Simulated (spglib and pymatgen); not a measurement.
Simulated powder pattern, Cu Kα1, λ = 1.54056 Å (kinematic, ideal powder, no thermal factors, no anomalous dispersion; the 14 strongest lines at most, above 1 %, up to 2θ = 90°):

```
2θ (°)  I/Imax (%)
------  ----------
24.01           20
34.80           37
35.58          100
35.90           40
39.37           11
41.23           16
41.95           33
42.77           43
56.37           21
59.16           10
60.28         10.0
69.42           18
72.50           12
77.30          9.2
```

Problem. To which candidate does the pattern belong?
(A) CuI, P6₃mc (No. 186), a = b = 4.2437 Å, c = 6.9884 Å, α = β = 90.00°, γ = 120.00°
(B) Gd2O3, P-3m1 (No. 164), a = b = 3.7285 Å, c = 5.8941 Å, α = β = 90.00°, γ = 120.00°
(C) GdCu2, Imma (No. 74), a = 4.3034 Å, b = 6.8823 Å, c = 7.2733 Å, α = β = γ = 90.00°
(D) GdTe, P-6m2 (No. 187), a = b = 4.1416 Å, c = 4.1052 Å, α = β = 90.00°, γ = 120.00°

Solution. C, GdCu2, Imma (No. 74), a = 4.3034 Å, b = 6.8823 Å, c = 7.2733 Å, α = β = γ = 90.00°

Other candidates: GdTe, DFT-relaxed, Materials Project mp-1184509; Gd2O3, DFT-relaxed, Materials Project mp-20470; CuI, DFT-relaxed, Materials Project mp-569346.

Structure: Materials Project mp-1077933, relaxed with DFT. By spglib and pymatgen, symprec 0.01 Å.
